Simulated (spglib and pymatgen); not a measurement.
Data:

```cif
data_Al6Hf6Pt6
_chemical_formula_sum 'Hf6 Al6 Pt6'
_space_group_name_H-M_alt 'P 1'
_space_group_IT_number 1
_cell_length_a 7.10597
_cell_length_b 7.10597
_cell_length_c 7.10873
_cell_angle_alpha 90.000
_cell_angle_beta 90.000
_cell_angle_gamma 120.000
loop_
_space_group_symop_operation_xyz
  'x, y, z'
loop_
_atom_site_label
_atom_site_type_symbol
_atom_site_fract_x
_atom_site_fract_y
_atom_site_fract_z
_atom_site_occupancy
Hf1 Hf 0.41290 0.39199 0.25000 1
Hf2 Hf 0.97909 0.58710 0.25000 1
Hf3 Hf 0.60801 0.02091 0.25000 1
Hf4 Hf 0.39199 0.41290 0.75000 1
Hf5 Hf 0.58710 0.97909 0.75000 1
Hf6 Hf 0.02091 0.60801 0.75000 1
Al1 Al 0.00000 0.25988 0.00000 1
Al2 Al 0.25988 0.00000 0.50000 1
Al3 Al 0.74012 0.74012 0.00000 1
Al4 Al 0.00000 0.25988 0.50000 1
Al5 Al 0.25988 0.00000 0.00000 1
Al6 Al 0.74012 0.74012 0.50000 1
Pt1 Pt 0.33333 0.66667 0.47023 1
Pt2 Pt 0.33333 0.66667 0.02977 1
Pt3 Pt 0.66667 0.33333 0.97023 1
Pt4 Pt 0.66667 0.33333 0.52977 1
Pt5 Pt 0.00000 0.00000 0.25000 1
Pt6 Pt 0.00000 0.00000 0.75000 1
```

**Question.** Reduce this cell to its standard setting and name the space group.

**Answer.** Hexagonal, point group -6m2, Pearson symbol hP18; the primitive cell holds 18 atoms. Sites, in one of the equivalent choices of origin:

Space group P-62c (No. 190); a = b = 7.1060 Å, c = 7.1087 Å, α = β = 90.00°, γ = 120.00°

```csv
atom,site,symmetry,x,y,z
Hf,6h,m..,0.6080,0.0209,0.2500
Al,6g,.2.,0.0000,0.2599,0.0000
Pt,4f,3..,0.3333,0.6667,0.0298
Pt,2b,-6..,0.0000,0.0000,0.2500
```

The structure is the DFT-relaxed one (GGA, GGA+U or r2SCAN) of Materials Project entry mp-571619. By spglib and pymatgen, symprec 0.01 Å.
